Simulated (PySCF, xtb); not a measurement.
SnHF2Br, SMILES [F][SnH]([F])[Br].

Harmonic wavenumbers (cm⁻¹) from GFN2-xTB in xtb 6.7.1 at its own minimum, in rising order: 93, 102, 112, 223, 355, 361, 380, 425, 1370.

Question: What does PySCF with PBE-D3(BJ)/def2-SVP give at its own minimum? (The exact figures need the calculation; the answer reports its results.)

Answer: 113, 138, 171, 265, 514, 521, 619, 630, 1891. Paired by order, the mean absolute difference is 160 cm⁻¹ and the zero-point energies are 4.9 and 6.9 kcal/mol.
